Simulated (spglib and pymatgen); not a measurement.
GaTe₄(MoSe)₄ in F-43m

```cif
data_Ga4Mo16Se16Te16
_chemical_formula_sum 'Ga4 Te16 Mo16 Se16'
_space_group_name_H-M_alt 'F-43m'
_space_group_IT_number 216
_space_group_name_Hall 'F -4 2 3'
_cell_length_a 10.77834
_cell_length_b 10.77834
_cell_length_c 10.77834
_cell_angle_alpha 90.000
_cell_angle_beta 90.000
_cell_angle_gamma 90.000
loop_
_atom_site_label
_atom_site_type_symbol
_atom_site_symmetry_multiplicity
_atom_site_Wyckoff_symbol
_atom_site_fract_x
_atom_site_fract_y
_atom_site_fract_z
_atom_site_occupancy
Ga1 Ga 4 a 0.00000 0.00000 0.00000 1
Te1 Te 16 e 0.86160 0.86160 0.86160 1
Mo1 Mo 16 e 0.59563 0.59563 0.59563 1
Se1 Se 16 e 0.36912 0.36912 0.36912 1
```

Question: How many optical modes are there at Γ, of which symmetry, and which show in IR and Raman spectra?

Answer: Point group -43m, 13 atoms in the primitive cell, 39 modes. Γ = 3A1 + 3E + 3T1 + 7T2. Acoustic: T2. IR active: 6T2. Raman active: 3A1 + 3E + 6T2. Silent: 3T1. (Labels as in phonopy's character tables, standard setting.)

The structure is the DFT-relaxed one (GGA, GGA+U or r2SCAN) of Materials Project entry mp-14432. Analysis: spglib and pymatgen, 0.01 Å.
